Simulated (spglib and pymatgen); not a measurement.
Space group Immm (No. 71); a = 4.2927 Å, b = 6.1180 Å, c = 12.9853 Å, α = β = γ = 90.00°

| atom | site | symmetry | x | y | z |
|---|---|---|---|---|---|
| Ce | 2a | mmm | 0.0000 | 0.0000 | 0.0000 |
| Ce | 4i | mm2 | 0.0000 | 0.0000 | 0.3223 |
| Sb | 2d | mmm | 0.0000 | 0.5000 | 0.0000 |
| As | 4j | mm2 | 0.5000 | 0.0000 | 0.1624 |

Question: Which lines does a powder of this crystal give with Cu Kα radiation (λ = 1.54184 Å)?

Answer: Simulated powder pattern, Cu Kα, λ = 1.54184 Å (kinematic, ideal powder, no thermal factors, no anomalous dispersion; the 30 strongest lines at most, above 1 %, up to 2θ = 90°):

```csv
2θ (°),I/Imax (%),hkl
21.81,1.4,(101)
25.20,5.1,(013)
25.35,5.4,(110)
27.47,1.3,(004)
28.89,3.0,(112)
29.19,51,(020)
29.30,100,(103)
37.63,2.0,(015)
41.74,18,(006)
41.84,76,(123)
42.10,19,(200)
49.46,1.3,(116)
49.70,1.6,(213)
51.74,19,(026)
52.05,20,(220)
57.72,1.1,(215)
60.53,6.4,(040)
60.78,12,(206)
62.42,1.1,(127)
63.09,1.5,(118)
68.62,7.4,(109)
68.66,17,(143)
68.83,16,(226)
69.14,8.4,(303)
76.22,6.0,(046)
76.26,11,(129)
76.47,6.5,(240)
76.76,13,(323)
```

The structure is the DFT-relaxed one (GGA, GGA+U or r2SCAN) of Materials Project entry mp-1226836. By spglib and pymatgen, symprec 0.01 Å.
